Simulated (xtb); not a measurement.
Cl₃Gd (SMILES [Cl][Gd]([Cl])[Cl]), multiplicity 8, geometry from GFN2-xTB (such geometries of metal compounds can be far from the true shape) (GFN-xTB holds the 4f electrons in the core, so unpaired electrons go into valence orbitals and the state isn't the physical one), atoms displaced at random by about 0.1 Å a coordinate; GFN2-xTB in xtb.

The xtb input:
```
$ xtb mol.xyz --gfn 2 --uhf 7 --opt --input xcontrol --json

# file mol.xyz
4

Gd     0.15585750    -0.08532835     0.05140781
Cl     2.67511170    -0.54174789    -0.69953684
Cl    -1.68267438    -0.30231847     1.51392941
Cl    -2.01138313     1.28900352    -0.59635515

# file xcontrol
$opt
  engine=lbfgs
$end
```

What the program printed (banner, timings and long lists left out):

```
   ID    Z sym.   atoms
    1   64 Gd     1
    2   17 Cl     2-4

           -------------------------------------------------
          |                Calculation Setup                |
           -------------------------------------------------

           -------------------------------------------------
          |                 G F N 2 - x T B                 |
           -------------------------------------------------

          ...................................................
          :                      SETUP                      :
          :.................................................:
          :  # basis functions                  40          :
          :  # atomic orbitals                  36          :
          :  # shells                           12          :
          :  # electrons                        24          :
          :  max. iterations                   250          :
          :  Hamiltonian                  GFN2-xTB          :
          :  restarted?                      false          :
          :  GBSA solvation                  false          :
          :  PC potential                    false          :
          :  electronic temp.          300.0000000     K    :
          :  accuracy                    1.0000000          :
          :  -> integral cutoff          0.2500000E+02      :
          :  -> integral neglect         0.1000000E-07      :
          :  -> SCF convergence          0.1000000E-05 Eh   :
          :  -> wf. convergence          0.1000000E-03 e    :
          :  Broyden damping             0.4000000          :
          :  net charge                          0          :
          :  unpaired electrons                  7          :
          ...................................................

 iter      E             dE          RMSdq      gap      omega  full diag
   1     -1.7463908 -0.174639E+01  0.512E+01    0.01       0.0  T
   2     -9.2848632 -0.753847E+01  0.317E+01    0.06       1.0  T
   3    -10.2449540 -0.960091E+00  0.290E+01    0.01       1.0  T
   4    -13.7991211 -0.355417E+01  0.218E+01    0.00       1.0  T
   5    -13.7767054  0.224157E-01  0.201E+01    0.00       1.0  T
   6    -13.8352090 -0.585036E-01  0.198E+01    0.00       1.0  T
   7    -13.7893627  0.458463E-01  0.202E+01    0.00       1.0  T
   8    -13.5333728  0.255990E+00  0.226E+01    0.10       1.0  T
   9    -13.5275479  0.582488E-02  0.199E+01    0.10       1.0  T
  10    -13.7223017 -0.194754E+00  0.187E+01    0.15       1.0  T
  11    -13.3544102  0.367892E+00  0.216E+01    0.12       1.0  T
  12    -13.3440774  0.103328E-01  0.229E+01    0.14       1.0  T
  13    -12.8799137  0.464164E+00  0.214E+01    0.07       1.0  T
  14    -12.3707026  0.509211E+00  0.237E+01    0.03       1.0  T
  15    -12.3749053 -0.420275E-02  0.237E+01    0.03       1.0  T
  16    -12.4504010 -0.754957E-01  0.232E+01    0.03       1.0  T
  17    -13.2132719 -0.762871E+00  0.230E+01    0.15       1.0  T
  18    -13.3166680 -0.103396E+00  0.212E+01    0.13       1.0  T
  19    -13.7895756 -0.472908E+00  0.129E+01    0.13       1.0  T
  20    -13.8346994 -0.451238E-01  0.133E+01    0.13       1.0  T
  21    -13.8497514 -0.150521E-01  0.130E+01    0.13       1.0  T
  22    -13.8421516  0.759981E-02  0.134E+01    0.13       1.0  T
  23    -13.8790117 -0.368601E-01  0.120E+01    0.12       1.0  T
  24    -13.8972488 -0.182371E-01  0.116E+01    0.13       1.0  T
  25    -14.1843471 -0.287098E+00  0.863E+00    0.13       1.0  T
  26    -14.1832485  0.109860E-02  0.865E+00    0.13       1.0  T
  27    -14.2256153 -0.423668E-01  0.827E+00    0.13       1.0  T
  28    -14.2694429 -0.438276E-01  0.780E+00    0.13       1.0  T
  29    -14.2649132  0.452968E-02  0.792E+00    0.13       1.0  T
  30    -14.2369203  0.279929E-01  0.830E+00    0.13       1.0  T
  31    -14.2320330  0.488730E-02  0.834E+00    0.13       1.0  T
  32    -14.1726152  0.594178E-01  0.916E+00    0.13       1.0  T
  33    -14.1276874  0.449277E-01  0.972E+00    0.14       1.0  T
  34    -14.1674311 -0.397437E-01  0.923E+00    0.14       1.0  T
  35    -14.2377783 -0.703472E-01  0.824E+00    0.13       1.0  T
  36    -14.2369004  0.877857E-03  0.813E+00    0.13       1.0  T
  37    -14.2715615 -0.346610E-01  0.728E+00    0.13       1.0  T
  38    -14.2615415  0.100200E-01  0.734E+00    0.13       1.0  T
  39    -14.2170067  0.445348E-01  0.801E+00    0.12       1.0  T
  40    -14.2716153 -0.546086E-01  0.685E+00    0.12       1.0  T
  41    -14.3901912 -0.118576E+00  0.473E+00    0.12       1.0  T
  42    -14.5012591 -0.111068E+00  0.462E+00    0.12       1.0  T
  43    -14.4872592  0.139999E-01  0.374E+00    0.12       1.0  T
  44    -14.3884493  0.988099E-01  0.485E+00    0.12       1.0  T
  45    -14.3336951  0.547542E-01  0.534E+00    0.12       1.0  T
  46    -14.3863122 -0.526171E-01  0.721E+00    0.12       1.0  T
  47    -14.3002690  0.860432E-01  0.640E+00    0.12       1.0  T
  48    -14.2706781  0.295909E-01  0.662E+00    0.12       1.0  T
  49    -13.4536645  0.817014E+00  0.130E+01    0.12       1.0  T
  50    -14.3089572 -0.855293E+00  0.591E+00    0.12       1.0  T
  51    -14.1858834  0.123074E+00  0.937E+00    0.12       1.0  T
  52    -13.4778624  0.708021E+00  0.128E+01    0.12       1.0  T
  53    -14.3843617 -0.906499E+00  0.689E+00    0.12       1.0  T
  54    -14.4375780 -0.532163E-01  0.556E+00    0.13       1.0  T
  55    -14.4008154  0.367626E-01  0.509E+00    0.13       1.0  T
  56    -14.4022914 -0.147600E-02  0.639E+00    0.12       1.0  T
  57    -14.3792708  0.230206E-01  0.675E+00    0.12       1.0  T
  58    -14.4586144 -0.793436E-01  0.509E+00    0.13       1.0  T
  59    -14.4840728 -0.254584E-01  0.437E+00    0.13       1.0  T
  60    -14.4433387  0.407341E-01  0.543E+00    0.13       1.0  T
  61    -14.4149642  0.283745E-01  0.592E+00    0.12       1.0  T
  62    -14.4818041 -0.668399E-01  0.440E+00    0.12       1.0  T
[...]
         :: total energy             -14.504541168026 Eh    ::
 * total energy  :   -14.5097721 Eh     change       -0.5230917E-02 Eh
 * total energy  :   -14.5093495 Eh     change        0.4225608E-03 Eh
 * total energy  :   -14.5109353 Eh     change       -0.1585801E-02 Eh
 * total energy  :   -14.5109811 Eh     change       -0.4577696E-04 Eh
 * total energy  :   -14.5112201 Eh     change       -0.2389604E-03 Eh
 * total energy  :   -14.5112033 Eh     change        0.1677066E-04 Eh
 * total energy  :   -14.5112274 Eh     change       -0.2412231E-04 Eh
 * total energy  :   -14.5112277 Eh     change       -0.2444619E-06 Eh
   *** GEOMETRY OPTIMIZATION CONVERGED AFTER 8 CYCLES ***
[...]
          ...................................................

 iter      E             dE          RMSdq      gap      omega  full diag
   1    -14.5152446 -0.145152E+02  0.779E-05    0.20       0.0  T
   2    -14.5152446  0.130718E-08  0.538E-04    0.20      93.0  T
   3    -14.5152446  0.114557E-08  0.709E-04    0.20      70.5  T

   *** convergence criteria satisfied after 3 iterations ***

         :::::::::::::::::::::::::::::::::::::::::::::::::::::
         ::                     SUMMARY                     ::
         :::::::::::::::::::::::::::::::::::::::::::::::::::::
         :: total energy             -14.511227656592 Eh    ::
         :: gradient norm              0.000086154881 Eh/a0 ::
         :: HOMO-LUMO gap              0.204381568177 eV    ::
         ::.................................................::
         :: SCC energy               -14.515242777975 Eh    ::
         :: -> isotropic ES           -0.070095055522 Eh    ::
         :: -> anisotropic ES         -0.013592014731 Eh    ::
         :: -> anisotropic XC         -0.020503308434 Eh    ::
         :: -> dispersion             -0.003255042876 Eh    ::
         :: repulsion energy           0.004015121383 Eh    ::
         :: add. restraining           0.000000000000 Eh    ::
         :: total charge              -0.000000000000 e     ::
         :::::::::::::::::::::::::::::::::::::::::::::::::::::

           -------------------------------------------------
          |                Property Printout                |
           -------------------------------------------------

    * Orbital Energies and Occupations

         #    Occupation            Energy/Eh            Energy/eV
      -------------------------------------------------------------
         1        2.0000           -1.1514484             -31.3325
       ...           ...                  ...                  ...
         3        2.0000           -1.0974657             -29.8636
         4        2.0000           -0.5305886             -14.4381
         5        2.0000           -0.5077342             -13.8162
         6        2.0000           -0.5041596             -13.7189
         7        1.9998           -0.4906943             -13.3525
         8        1.7560           -0.4836423             -13.1606
         9        1.6626           -0.4832089             -13.1488
        10        1.4639           -0.4824302             -13.1276
        11        1.1176           -0.4806534             -13.0792
        12        1.0000           -0.4447286             -12.1017
        13        0.9980           -0.3157196              -8.5912
        14        0.9937           -0.3146445              -8.5619
        15        0.9804           -0.3135513              -8.5322 (HOMO)
        16        0.0181           -0.3060404              -8.3278 (LUMO)
        17        0.0098           -0.3054519              -8.3118
        18                         -0.0770186              -2.0958
        19                         -0.0443839              -1.2077
        20                         -0.0430781              -1.1722
        21                         -0.0417379              -1.1357
        22                         -0.0416843              -1.1343
        23                         -0.0414073              -1.1267
        24                         -0.0410129              -1.1160
        25                         -0.0396266              -1.0783
        26                         -0.0372854              -1.0146
       ...                                ...                  ...
        36                          1.1613283              31.6014
      -------------------------------------------------------------
                  HL-Gap            0.0075109 Eh            0.2044 eV
             Fermi-level           -0.3962010 Eh          -10.7812 eV

     #   Z          covCN         q      C6AA      α(0)
     1  64 Gd       2.146    -0.757   450.497    47.026
     2  17 Cl       0.717     0.268    91.231    14.609
     3  17 Cl       1.324     0.244    92.192    14.690
     4  17 Cl       1.324     0.244    92.206    14.691

 Mol. C6AA /au·bohr⁶  :       2441.977394
 Mol. C8AA /au·bohr⁸  :     221769.737708
 Mol. α(0) /au        :         91.015933

Wiberg/Mayer (AO) data.
largest (>0.10) Wiberg bond orders for each atom

 ---------------------------------------------------------------------------
     #   Z sym  total        # sym  WBO       # sym  WBO       # sym  WBO
 ---------------------------------------------------------------------------
     1  64 Gd   1.340 --     2 Cl   0.483     3 Cl   0.428     4 Cl   0.428
     2  17 Cl   0.870 --     1 Gd   0.483     4 Cl   0.194     3 Cl   0.194
     3  17 Cl   1.309 --     4 Cl   0.687     1 Gd   0.428     2 Cl   0.194
     4  17 Cl   1.309 --     3 Cl   0.687     1 Gd   0.428     2 Cl   0.194
 ---------------------------------------------------------------------------

Topologies differ in total number of bonds
Writing topology from bond orders to xtbtopo.mol

molecular dipole:
                 x           y           z       tot (Debye)
 q only:       -0.752       0.174       0.192
   full:       -0.168       0.039       0.042       0.450
molecular quadrupole (traceless):
                xx          xy          yy          xz          yz          zz
 q only:       10.411      -4.546      -6.015      -4.724      -0.884      -4.396
  q+dip:        6.135      -2.979      -3.876      -2.934      -1.448      -2.259
   full:        0.329      -0.524      -0.544      -0.334      -1.021       0.216

optimized geometry written to: xtbopt.xyz

           -------------------------------------------------
          | TOTAL ENERGY              -14.511227656592 Eh   |
          | GRADIENT NORM               0.000086154881 Eh/α |
          | HOMO-LUMO GAP               0.204381568177 eV   |
           -------------------------------------------------

normal termination of xtb
```
